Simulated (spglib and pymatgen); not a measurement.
Ca4In2N: one structure

An unreduced description of a crystal follows.

```
CELL_PARAMETERS angstrom
     -4.93532     4.93532     0.00000
      2.46766    -2.46766    14.57712
      2.46766     2.46766   -14.57712
ATOMIC_POSITIONS crystal
  Ca 0.62531 0.79526 0.27979
  Ca 0.46297 0.47058 0.27979
  Ca 0.71297 0.47058 0.77979
  Ca 0.29494 0.13452 0.27979
  Ca 0.54494 0.13452 0.77979
  Ca 0.87531 0.79526 0.77979
  Ca 0.79334 0.13132 0.27979
  Ca 0.04334 0.13132 0.77979
  In 0.95364 0.45192 0.27979
  In 0.38464 0.81392 0.77979
  In 0.13464 0.81392 0.27979
  In 0.20364 0.45192 0.77979
  N  0.79414 0.63292 0.77979
  N  0.54414 0.63292 0.27979
```

**Question.** Find the space group, the conventional cell and the occupied Wyckoff positions.

**Answer.** Tetragonal, point group 4/mmm, Pearson symbol tI28; the primitive cell holds 14 atoms. Sites, in one of the equivalent choices of origin:

Space group I4₁/amd, origin choice 1 (No. 141); a = 4.935 Å, b = 4.935 Å, c = 29.154 Å, α = 90.00°, β = 90.00°, γ = 90.00°

| atom | site | symmetry | x | y | z |
|---|---|---|---|---|---|
| Ca | 8e | 2mm. | 0.0000 | 0.0000 | 0.4188 |
| Ca | 8e | 2mm. | 0.0000 | 0.0000 | 0.2508 |
| In | 8e | 2mm. | 0.0000 | 0.0000 | 0.0905 |
| N | 4b | -4m2 | 0.0000 | 0.0000 | 0.5000 |

The structure is the DFT-relaxed one (GGA, GGA+U or r2SCAN) of Materials Project entry mp-20419. Analysis: spglib and pymatgen, 0.01 Å.
